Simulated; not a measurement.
# Cs3SeBr (built on the sites of a database entry of K3BrO): phonons and vibrational spectra, part 2 of 3

Task: relax Cs3SeBr (built on the sites of a database entry of K3BrO), then find its harmonic phonons.

DFT PBE, scalar-relativistic, plane waves, norm-conserving pseudopotentials.

So far: Starting point; Relaxation, k-mesh 6×6×6.

The structure was built from a prototype and need not be the compound's stable phase.

## Step 2: Relaxation, k-mesh 6×6×6 (continued)

Valence density in the ac plane at fractional y = 0.000, with atoms of Cs and Se within 0.2 Å of it. It is the smooth field of the valence electrons, not physical close to the nuclei.

Ten steps, logarithmic in the rise over the least value, from '_' (0 e/Å³) to '@' (12 e/Å³), each cell a mean:
```
@@@@==::....--====::--====::..::--**@@
##++--::....::==========--......::==**
----::..____..::--====--::____....::--
::....________....::::..________....::
....______________________________....
::....____________________________..::
==--::..________________________::--==
======::______________________..--====
::====--..____________________::====--
..====--..____________________::====::
======::..____________________..--====
====--..______________________..::====
--::..__________________________..::--
......____________________________....
......__________......____________....
--::....______..::----::..______..::::
++==--........--========::..__..::--==
@@##==::....::==========--......--++@@
##@@++--....--====..::====::..::--##@@
```
Columns run along a (6.9 Å), rows up along c (6.9 Å). Atoms in or near the plane, at fractional coordinates: Cs at (0.00, 0.50), Cs at (0.50, 0.00), Se at (0.00, 0.00).

In this step the volume went from 43.45 to 64.65 Å³/atom.

## Step 3: Bringing the structure to rest, k-mesh 4×4×4

The relaxation is repeated from its end, on the mesh and smearing that suit the cell and gap now reached.

Input file input.yaml:

```yaml
crystal:
  lattice:
    - [6.8628820086, 0.0, 0.0]
    - [0.0, 6.8628820086, 0.0]
    - [0.0, 0.0, 6.8628820086]
  atoms:
    - { symbol: Cs, position: [0.0, 0.0, 0.5] }
    - { symbol: Cs, position: [0.0, 0.5, 0.0] }
    - { symbol: Cs, position: [0.5, 0.0, 0.0] }
    - { symbol: Br, position: [0.5, 0.5, 0.5] }
    - { symbol: Se, position: [0.0, 0.0, 0.0] }
kpoints:
  mp_grid: { grid: [4, 4, 4] }
hamiltonian:
  xc: pbe
  pseudopotentials: { kind: nc }
scf:
  occupations: { method: gaussian, width: 0.02 }
output:
  forces: true
  stress: true
  eigenvalues: true
  write_density: true
  write_potential: true
  elf: true
  volumetric_format: npy
relax:
  adjacent_minimum: "off"
  f_tol: 0.005
  max_steps: 80
  cell: { stress_tol: 0.05 }
```

Started as:

```bash
> dft run input.yaml --threads 8 --pin off --max-ram 14336MiB --backend cpu --events-out ev --progress --plain --runs-dir out
```

Numbers of over 12 decimals in the logs are rounded to 6 here.

The log of the run:

```text
[...]
Crystal: 5 atoms, lattice volume = 323.236 Å³
Basis set: ecut = 1170.089609 eV, 29423 PW (Γ), exchange–correlation on 160×160×160 points (8 copies of the dense FFT grid, shifted against one another)
Bands: 30, of which v1, the nominal top of the filled ones, is band 25 counted from 1 (24 counted from 0)
Symmetry: 48 space group operations
[...]
k-points: 10 of 64
[...]
--- Relaxed structure (1 steps of the walk, 1 accepted, 1 SCFs on fresh bases) ---
[...]
cell:  # Å, volume = 323.2359 Å³
    - [6.8628820086, 0.0, 0.0]
    - [0.0, 6.8628820086, 0.0]
    - [0.0, 0.0, 6.8628820086]
  atoms:
    - { symbol: Cs, position: [0.0, 0.0, 0.5] }
    - { symbol: Cs, position: [0.0, 0.5, 0.0] }
    - { symbol: Cs, position: [0.5, 0.0, 0.0] }
    - { symbol: Br, position: [0.5, 0.5, 0.5] }
    - { symbol: Se, position: [0.0, 0.0, 0.0] }
[key lines of the parts left out:]
SCF converged after 7 iterations
Free energy (F): -5745.119563 eV
Fermi energy:    3.011442 eV
P = ⅓ Tr σ = 0.0484 GPa (0.484 kbar)
```

Elapsed: 9.1 s, on 8 threads of Arm Neoverse V2, shared host; peak memory 2.6 GiB; 66 s of CPU time.

Little changed from the start: no atom moved by 0.005 Å and no cell edge by 0.1 %.

This step gave:

- pressure: 0.04836 GPa
- gap on the k-mesh: 1.141 eV
- direct gap on mesh: 1.141 eV

In this step the volume went from 64.65 to 64.65 Å³/atom.

## Step 4: Relaxing to small forces for the phonons

Phonons need a cell at rest on their own settings, so the relaxation is repeated with tight tolerances on forces and stress on the k mesh and occupations of the first response run.

input.yaml, the sections that differ from step 3:

```yaml
scf:
  occupations: { method: fixed }
output:
  forces: true
  stress: true
  eigenvalues: true
relax:
  adjacent_minimum: "off"
  f_tol: 0.001
  max_steps: 60
  cell: { stress_tol: 0.01 }
# crystal, kpoints, hamiltonian: as in step 3
```

The log of the run:

```text
[...]
Crystal: 5 atoms, lattice volume = 323.236 Å³
Basis set: ecut = 1170.089609 eV, 29423 PW (Γ), exchange–correlation on 160×160×160 points (8 copies of the dense FFT grid, shifted against one another)
Bands: 30, of which v1, the nominal top of the filled ones, is band 25 counted from 1 (24 counted from 0)
Symmetry: 48 space group operations
[...]
k-points: 10 of 64
[...]
--- Relaxed structure (3 steps of the walk, 3 accepted, 1 SCFs on fresh bases) ---
[...]
cell:  # Å, volume = 325.1908 Å³
    - [6.876690, 0, 0.0]
    - [0, 6.876690, 0]
    - [0, 0, 6.876690]
  atoms:
    - { symbol: Cs, position: [0, 0, 0.500000] }
    - { symbol: Cs, position: [0, 0.500000, 0] }
    - { symbol: Cs, position: [0.500000, 0, 0] }
    - { symbol: Br, position: [0.500000, 0.500000, 0.500000] }
    - { symbol: Se, position: [0, 0, 0] }
[key lines of the parts left out:]
SCF converged after 7 iterations
Free energy (F): -5745.119857 eV
Fermi energy:    2.400270 eV
P = ⅓ Tr σ = 0.0004 GPa (0.004 kbar)
```

Wall time 14 s (8 threads); peak memory 2.6 GiB.

Relaxation path:

```csv
step,energy less that of the first step (eV),largest force component (eV/Å),pressure (GPa),volume (Å³)
1,0.0000,0.0000,0.05,323.24
2,-0.0001,0.0000,0.04,323.72
3,-0.0003,0.0000,0.00,325.19
4*,-0.0003,0.0000,0.00,325.19
```

Relaxation steps marked * repeat the geometry before them on a plane-wave basis chosen anew for their cell, so energy and pressure can jump there.

The run keeps the 48 symmetry operations that it works with, so distortions that break them were not tested.

```csv
"conventional cell, symmetrised",before,after,change
a (Å),6.863,6.877,+0.2 %
b (Å),6.863,6.877,+0.2 %
c (Å),6.863,6.877,+0.2 %
volume (Å³/atom),64.65,65.04,+0.6 %
```

The relaxed structure:

```xyz
5
Lattice="6.8767 0.0000 0.0000 0.0000 6.8767 0.0000 0.0000 0.0000 6.8767" Properties=species:S:1:pos:R:3 pbc="T T T"
Cs    0.0000    0.0000    3.4383
Cs    0.0000    3.4383    0.0000
Cs    3.4383    0.0000    0.0000
Br    3.4383    3.4383    3.4383
Se    0.0000    0.0000    0.0000
```

Numbers from this step:

```
pressure           : 4.09e-4 GPa
gap on the k-mesh  : 1.145 eV
volume per atom    : 65.04 Å³
direct gap on mesh : 1.145 eV
```

The forces vanish by symmetry and the pressure is 0.000 GPa, within the tolerances set. The cell now holds 65.04 Å³/atom.

## Step 5: Zone-centre response

The zone centre comes first: it holds the modes that light can see, as far as symmetry allows. The response to a homogeneous field gives the Born charges and the dielectric tensor.

input.yaml, the sections that differ from step 4:

```yaml
crystal:
  lattice:
    - [6.8766895431, 0.0, 0.0]
    - [0.0, 6.8766895431, 0.0]
    - [0.0, 0.0, 6.8766895431]
  atoms:
    - { symbol: Cs, position: [0.0, 0.0, 0.5] }
    - { symbol: Cs, position: [0.0, 0.5, 0.0] }
    - { symbol: Cs, position: [0.5, 0.0, 0.0] }
    - { symbol: Br, position: [0.5, 0.5, 0.5] }
    - { symbol: Se, position: [0.0, 0.0, 0.0] }
output:
  eigenvalues: true
phonons:
  method: dfpt
  dielectric: true
  rigid_motions: translations
# kpoints, hamiltonian, scf: as in step 4
# relax: removed
```

The log of the run:

```text
[...]
Crystal: 5 atoms, lattice volume = 325.191 Å³
Basis set: ecut = 1170.089609 eV, 29423 PW (Γ), exchange–correlation on 160×160×160 points (8 copies of the dense FFT grid, shifted against one another)
Bands: 30, of which v1, the nominal top of the filled ones, is band 25 counted from 1 (24 counted from 0)
Symmetry: 48 space group operations
k-points: 30 of 64 (irreducible under 2 space group operations, time reversal used)
[...]
SCF iter   1: F=—  HF=-5747.598539 eV  |F-HF|=—  |Δ(HF+E_count)|=         —  Δρ=3.41e-2  dr2=7.05e0  ethr=3.10e-3  ⟨swp⟩=6.1  Hψ=3661  notcnv=0  defer=67
[...]
SCF iter  11: F=-5745.119857 eV  HF=-5745.119857 eV  |F-HF|=2.73e-12  |Δ(HF+E_count)|=  2.77e-10  Δρ=7.80e-8  dr2=3.83e-11  ethr=1.00e-12  ⟨swp⟩=22.8  Hψ=8821  notcnv=0
SCF 1 converged in 11 iterations: F = -5745.119857 eV  dr2 = 3.83e-11
DFPT response loops at Γ: preconditioner auto → none (the input reference at scf.mixing.eps_inf says where Resta's filter doesn't serve); β = 0.50; Broyden in place of MSR1
── the response to a field inside a basis, on 6×6×6 k-points: an SCF that follows is theirs, and a resumed run solves both again ──
Bands: 26, of which v1, the nominal top of the filled ones, is band 25 counted from 1 (24 counted from 0)
k-points: 10 of 216
[...]
Eigensolver: Dense (10 Hₖ)
SCF iter   1: F=—  HF=-5745.062274 eV  |F-HF|=—  |Δ(HF+E_count)|=         —  Δρ=1.33e-4  dr2=2.01e-5  ethr=1.00e-1
[...]
SCF iter   4: F=-5745.062292 eV  HF=-5745.062292 eV  |F-HF|=1.41e-8  |Δ(HF+E_count)|=   5.12e-8  Δρ=1.93e-6  dr2=9.57e-9  ethr=4.07e-10
SCF 1 converged in 4 iterations: F = -5745.062292 eV  dr2 = 9.57e-9
[...]
SCF converged after 11 iterations
Free energy (F): -5745.119857 eV
[...]
Internal energy: -5745.119857 eV  (E = F + TS)
E sigma→0 (E₀):  -5745.119857 eV
Fermi energy:    2.400271 eV
[...]
--- Band table (eV; the first three rows and the last of 30) ---
  k-point 0: bands = [... 21 lower, 0.4847, 2.4003, 2.4003, 2.4003, 3.5455, 5.0565, 5.0565, 5.4333, ... 1 higher]
  k-point 1: bands = [... 21 lower, 0.4763, 1.9147, 2.3532, 2.3532, 3.9383, 5.1437, 5.3512, 5.5376, ... 1 higher]
  k-point 2: bands = [... 21 lower, 0.4680, 1.5147, 2.3096, 2.3096, 4.6917, 4.8008, 5.6786, 5.8551, ... 1 higher]
  k-point 29: bands = [... 21 lower, 0.4559, 1.3456, 1.3456, 1.3456, 5.1891, 5.7050, 5.7050, 5.7050, ... 1 higher]
--- Phonons (Γ-DFPT): 4 representative perturbations + reference, on 30 of 64 k-points (Σ response iterations 14) ---
  k mesh reduced under 2 symmetry operations, with k and −k counted as one. Each operation leaves every solved perturbation unchanged. A smaller set is not considered because the run solves the response to a homogeneous field
  ASR residual: 1.480e-4 → 0.000e0 eV/Å²; symmetrization residual: 8.630e-5 eV/Å²
  ASR residual per site (eV/Å²): 8.95e-5 8.95e-5 8.95e-5 1.48e-4 6.20e-5
  Γ frequencies (cm⁻¹): -37.50 -37.50 -37.50 -20.96 -20.96 -20.96 0.00 0.00 0.00 39.60 39.60 39.60 105.95 105.95 105.95
  ε∞ (high-frequency dielectric tensor):
        2.709341     0.000000    -0.000000
        0.000000     2.709341     0.000000
       -0.000000     0.000000     2.709341
  softest optical mode at Γ: -37.50 cm⁻¹; the repairs (sum rule, projections) moved no ω² at Γ by more than (2.23 cm⁻¹)²
  Born effective charges Z* (e; rows j = field, columns β = displacement):
    site 0:
         0.95677   -0.00000   -0.00000
         0.00000    0.95677    0.00000
         0.00000    0.00000    1.72253
    site 1:
         0.95677   -0.00000   -0.00000
        -0.00000    1.72253    0.00000
        -0.00000    0.00000    0.95677
    site 2:
         1.72253    0.00000   -0.00000
         0.00000    0.95677    0.00000
        -0.00000    0.00000    0.95677
    site 3:
        -1.32723   -0.00000    0.00000
        -0.00000   -1.32723    0.00000
        -0.00000    0.00000   -1.32723
    site 4:
        -2.30883    0.00000   -0.00000
        -0.00000   -2.30883    0.00000
        -0.00000    0.00000   -2.30883
  Z* charge neutrality: 5.740e-3 e pre-enforcement
  solved inside a basis spanned on kpoints, on 6×6×6 k-points, its susceptibility summed on 8×8×8: ε∞ is read to err by 9.7e-3, Z* by 2.2e-2 e (field_mesh: kpoints solves on kpoints); Z* is corrected for what the basis lacks
  optical modes at Γ without the LO–TO term, one row a degenerate level:
      ω (cm⁻¹)  modes    IR ((D/Å)²/amu)
        -37.50      3             3.0511
        -20.96      3             0.0000
         39.60      3             0.1289
        105.95      3             5.5164
  optical modes at Γ + LO–TO along q̂ = [1.0000, 0.0000, 0.0000]:
      ω (cm⁻¹)  modes    IR ((D/Å)²/amu)
        -37.50      2             2.0340
        -20.96      3             0.0000
         15.87      1             0.4163
         39.60      2             0.0859
         41.48      1             0.0868
        105.95      2             3.6776
        128.19      1             2.3957
  optical modes at Γ + LO–TO along q̂ = [0.0000, 1.0000, 0.0000]:
      ω (cm⁻¹)  modes    IR ((D/Å)²/amu)
        -37.50      2             2.0340
        -20.96      3             0.0000
         15.87      1             0.4163
         39.60      2             0.0859
         41.48      1             0.0868
        105.95      2             3.6776
        128.19      1             2.3957
  optical modes at Γ + LO–TO along q̂ = [0.0000, 0.0000, 1.0000]:
      ω (cm⁻¹)  modes    IR ((D/Å)²/amu)
        -37.50      2             2.0340
        -20.96      3             0.0000
         15.87      1             0.4163
         39.60      2             0.0859
         41.48      1             0.0868
        105.95      2             3.6776
        128.19      1             2.3957
```

The job ended after 2.4 min (8 threads; peak memory 7.2 GiB; 18 min of CPU time).

Reading the cycles: dr2 is the Hartree energy of the density residual (eV), the measure of convergence; HF is the Harris–Foulkes estimate of the energy, which meets the free energy F at convergence.

Numbers from this step:

```yaml
sum_rule_residual_before_enforcement: 1.48e-4 eV/Å²
miss_of_the_charge_sum_rule: 0.005740 e
estimated_error_of_the_dielectric_tensor: 0.009696
estimated_error_of_the_born_charges: 0.02216 e
point_group: m-3m
highest_optical_mode_at_the_zone_centre_no_lo_to_term: 106.0 cm⁻¹
lowest_optical_zone_centre_mode: -37.5 cm⁻¹
mean_high_frequency_dielectric_constant: 2.709
largest_born_charge_third_of_the_trace: -2.309 e
top_of_the_zone_centre_spectrum_with_the_field: 128.2 cm⁻¹
```

Without the LO-TO term. Patterns of degenerate modes are one choice out of their space. The modes at Γ (shares of kinetic energy by element, %) (negative means imaginary):

```csv
mode,frequency (cm⁻¹),symmetry,Cs %,Br %,Se %
1,-37.5,T1u,33,66,2
2,-37.5,T1u,33,66,2
3,-37.5,T1u,33,66,2
4,-21.0,T2u,100,0,0
5,-21.0,T2u,100,0,0
6,-21.0,T2u,100,0,0
7,0.0,acoustic,72,14,14
8,0.0,acoustic,72,14,14
9,0.0,acoustic,72,14,14
10,39.6,T1u,51,20,29
11,39.6,T1u,51,20,29
12,39.6,T1u,51,20,29
13,106.0,T1u,45,0,55
14,106.0,T1u,45,0,55
15,106.0,T1u,45,0,55
```

Displacements in mode 2 (-37.5 cm⁻¹), the largest set to 1:
```
Cs1  0.05 -0.38 -0.02
Cs2  0.05  0.07  0.09
Cs3 -0.01 -0.38  0.09
Br4 -0.14  1.00 -0.25
Se5 -0.02  0.16 -0.04
```

Displacements in mode 4 (-21.0 cm⁻¹), the largest set to 1:
```
Cs1  0.02  0.25  0.00
Cs2 -0.02  0.00  1.00
Cs3  0.00 -0.25 -1.00
Br4  0.00  0.00  0.00
Se5  0.00  0.00  0.00
```

Optical modes at the zone centre, without and with the macroscopic field of the longitudinal modes; each column is sorted by frequency, so a row need not hold one and the same mode. Modes with and without the field, by row:

```csv
rank among optical modes,no field (cm⁻¹),"q along (1, 0, 0) (cm⁻¹)"
1,-37.5,-37.5
2,-37.5,-37.5
3,-37.5,-21
4,-21,-21
5,-21,-21
6,-21,15.9
7,39.6,39.6
8,39.6,39.6
9,39.6,41.5
10,106,106
11,106,106
12,106,128.2
```

Born charge (rows field, columns displacement) (e), principal values of the symmetric part by kind of site:

```csv
atom,atoms with these values,low,middle,high,mean
Cs1,3,0.96,0.96,1.72,1.21
Br4,1,-1.33,-1.33,-1.33,-1.33
Se5,1,-2.31,-2.31,-2.31,-2.31
```

In full for Br4:

```
-1.33  0.00  0.00
 0.00 -1.33  0.00
 0.00  0.00 -1.33
```

High-frequency dielectric tensor:

```
2.71 0.00 0.00
0.00 2.71 0.00
0.00 0.00 2.71
```

Transverse modes; imaginary modes are left out. Infrared lines, with heights relative to the strongest:

```csv
position (cm⁻¹),label,relative intensity
40,T1u,2.3
106,T1u,100
```

Before it was imposed, the acoustic sum rule was missed by 1.5e-4 eV/Å² and the charge sum rule by 0.0057 e. Small misses are needed for a sound result but don't prove that mesh and cutoff are converged. The lowest optical mode is imaginary, 37.5i cm⁻¹, so the energy falls along it.

(Continued in part 3 of 3.)

[Logs are printed without paths, hosts, clocks, repeated set-up lines and the standing remarks that a program may print on its own settings, such as how far it seeks lower states.]

[Hosts, paths, dates, database ids (printed as entryN), source tags and the programs' standing remarks are cut or masked in the printed files.]
